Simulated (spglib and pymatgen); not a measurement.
```cif
data_Bi2Rb6
_chemical_formula_sum 'Rb6 Bi2'
_space_group_name_H-M_alt 'P63/mmc'
_space_group_IT_number 194
_space_group_name_Hall '-P 6c 2c'
_cell_length_a 6.48214
_cell_length_b 6.48214
_cell_length_c 11.47858
_cell_angle_alpha 90.000
_cell_angle_beta 90.000
_cell_angle_gamma 120.000
loop_
_atom_site_label
_atom_site_type_symbol
_atom_site_symmetry_multiplicity
_atom_site_Wyckoff_symbol
_atom_site_fract_x
_atom_site_fract_y
_atom_site_fract_z
_atom_site_occupancy
Rb1 Rb 4 f 0.66667 0.33333 0.08158 1
Rb2 Rb 2 b 0.00000 0.00000 0.25000 1
Bi1 Bi 2 c 0.33333 0.66667 0.25000 1
```

Question: Decompose the zone-centre vibrations into irreducible representations and say which are IR or Raman active.

Answer: Point group 6/mmm, 8 atoms in the primitive cell, 24 modes. Γ = A1g + 3B1g + E1g + 3E2g + 3A2u + B2u + 3E1u + E2u. Acoustic: A2u + E1u. IR active: 2A2u + 2E1u. Raman active: A1g + E1g + 3E2g. Silent: 3B1g + B2u + E2u. (Labels as in phonopy's character tables, standard setting.)

Structure: Materials Project mp-569095, relaxed with DFT. Worked out with spglib and pymatgen to 0.01 Å.
